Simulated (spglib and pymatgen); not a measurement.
Simulated powder pattern, Fe Kα, λ = 1.93735 Å (kinematic, ideal powder, no thermal factors, no anomalous dispersion; the 14 strongest lines at most, above 1 %, up to 2θ = 90°):

| 2θ (°) | I/Imax (%) |
|---|---|
| 16.56 | 100 |
| 37.56 | 11 |
| 38.53 | 33 |
| 41.30 | 29 |
| 43.29 | 18 |
| 45.63 | 20 |
| 48.27 | 28 |
| 51.19 | 26 |
| 54.36 | 18 |
| 57.77 | 11 |
| 61.39 | 8.9 |
| 67.78 | 30 |
| 70.33 | 16 |
| 70.36 | 8.8 |

Problem. Which structure gives this pattern?
A) TaSe2, R-3m, hexagonal axes (No. 166), a = b = 3.5088 Å, c = 19.9370 Å, α = β = 90.00°, γ = 120.00°
B) TaSe2, R3m, hexagonal axes (No. 160), a = b = 3.4718 Å, c = 20.2178 Å, α = β = 90.00°, γ = 120.00°
C) TaSe2, P-6m2 (No. 187), a = b = 3.4743 Å, c = 26.9010 Å, α = β = 90.00°, γ = 120.00°
D) TaSe2, P-3m1 (No. 164), a = b = 3.5098 Å, c = 6.5996 Å, α = β = 90.00°, γ = 120.00°

Solution. C, TaSe2, P-6m2 (No. 187), a = b = 3.4743 Å, c = 26.9010 Å, α = β = 90.00°, γ = 120.00°

Other candidates: TaSe2, DFT-relaxed, Materials Project mp-11324; TaSe2, DFT-relaxed, Materials Project mp-567724; TaSe2, DFT-relaxed, Materials Project mp-7834.

The structure is the DFT-relaxed one (GGA, GGA+U or r2SCAN) of Materials Project entry mp-637232. By spglib and pymatgen, symprec 0.01 Å.
